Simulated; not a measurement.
Spin states of hexamethyldisiloxane, started from a rough parent molecule geometry. Each multiplicity (1, 3) was relaxed separately from this start (or a copy with other small noise):

```xyz
27

C     -2.1393     1.3557    -1.7888
Si    -1.4752     0.1350    -0.5209
C     -2.3683     0.3053     1.1475
C     -1.6595    -1.6662    -1.1795
O      0.1077     0.4645    -0.3044
Si     1.5630     0.0777     0.3758
C      2.7367     1.4306    -0.2759
C      2.0775    -1.6611    -0.1902
C      1.3559     0.1927     2.2429
H     -3.2168     1.2190    -2.0226
H     -1.5922     1.2392    -2.7502
H     -2.0173     2.3724    -1.4992
H     -3.4140     0.1356     1.0719
H     -1.9941    -0.4109     1.8713
H     -2.2355     1.2962     1.5554
H     -2.7057    -1.9866    -1.3662
H     -1.2813    -2.3983    -0.4418
H     -1.0878    -1.8081    -2.0420
H      2.4058     2.4324     0.0184
H      3.7461     1.2375     0.1645
H      2.8770     1.3781    -1.3755
H      3.0266    -1.9313     0.3027
H      2.1106    -1.7015    -1.1872
H      1.3552    -2.4037     0.2236
H      2.2835     0.0595     2.7828
H      0.9382     1.1635     2.5868
H      0.6034    -0.5275     2.6009
```

Charge 0. Energies are electronic, without zero-point terms. Runs at multiplicity 5 are not shown (unconverged, doubtful or too high), so this orders the listed states alone. The multiplicity alone is fixed; the spatial state is the one that the search reached.

Results with PBE/def2-SVP (unrestricted):

```json
[
 {"state": "singlet", "ΔE (kcal/mol)": "0.0", "<S²>": "0.00", "point group": "C1", "bonding": "same bonds", "Hessian": "very flat minimum (lowest mode 9i cm⁻¹; its symmetry is not resolved)"},
 {"state": "triplet", "ΔE (kcal/mol)": "91.6", "<S²>": "2.00", "point group": "C1", "bonding": "complex of C5H15OSi2 + CH3 (closest contact H···H 3.0 Å)", "Hessian": "very flat minimum (lowest mode 9 cm⁻¹; its symmetry is not resolved)"}
]
```

- singlet: Bond lengths (Å): C1–Si2 1.886, C1–H10 1.110, C1–H11 1.109, C1–H12 1.109, Si2–C3 1.891, Si2–C4 1.892, Si2–O5 1.682, C3–H13 1.110 (the first ones only); angles (°): Si2–C1–H10 111.3, Si2–C1–H11 110.9, Si2–C1–H12 110.9, H10–C1–H11 107.9, H10–C1–H12 107.9, H11–C1–H12 107.7, C1–Si2–C3 110.3, C1–Si2–C4 110.3 (the first ones only).
- triplet: Bonds (Å): C1–Si2 1.884, C1–H10 1.110, C1–H11 1.109, C1–H12 1.109, Si2–C3 1.888, Si2–C4 1.890, Si2–O5 1.692, C3–H13 1.110 (the first ones only); angles (°): Si2–C1–H10 111.1, Si2–C1–H11 111.0, Si2–C1–H12 110.9, H10–C1–H11 107.9, H10–C1–H12 107.9, H11–C1–H12 107.8, C1–Si2–C3 111.0, C1–Si2–C4 110.7 (the first ones only); closest contact between the pieces: H20···H26 3.00.

triplet: Which piece holds the spin is not read from the run.
triplet: Distances between the pieces and their soft modes are only loosely converged.
